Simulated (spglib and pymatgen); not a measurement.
Simulated powder pattern, Cu Kα1, λ = 1.54056 Å (kinematic, ideal powder, no thermal factors, no anomalous dispersion; the 14 strongest lines at most, above 1 %, up to 2θ = 90°):

| 2θ (°) | I/Imax (%) |
|---|---|
| 19.19 | 21 |
| 33.40 | 49 |
| 33.52 | 100 |
| 35.39 | 72 |
| 35.43 | 35 |
| 40.22 | 31 |
| 42.69 | 17 |
| 49.48 | 40 |
| 49.60 | 28 |
| 60.99 | 16 |
| 61.12 | 25 |
| 61.19 | 17 |
| 61.22 | 22 |
| 71.63 | 20 |

Task: To which candidate does the pattern belong?
A. Ca4Fe9O17, C2 (No. 5), a = 10.5589 Å, b = 6.0903 Å, c = 11.5726 Å, α = γ = 90.00°, β = 98.65°
B. CaFeO3, Pnma (No. 62), a = 5.3234 Å, b = 7.4878 Å, c = 5.2925 Å, α = β = γ = 90.00°
C. Fe2B2O5, P-1 (No. 2), a = 3.2118 Å, b = 6.1798 Å, c = 9.3022 Å, α = 104.31°, β = 90.26°, γ = 91.56°
D. Ca(FeO2)2, Pnma (No. 62), a = 9.2435 Å, b = 3.0257 Å, c = 10.7226 Å, α = β = γ = 90.00°

Result: D, Ca(FeO2)2, Pnma (No. 62), a = 9.2435 Å, b = 3.0257 Å, c = 10.7226 Å, α = β = γ = 90.00°

Other candidates: Fe2B2O5, DFT-relaxed, Materials Project mp-19333; Ca4Fe9O17, DFT-relaxed, Materials Project mp-28009; CaFeO3, DFT-relaxed, Materials Project mp-19115.

Coordinates from mp-20547 of the Materials Project (computed, not measured). By spglib and pymatgen, symprec 0.01 Å.
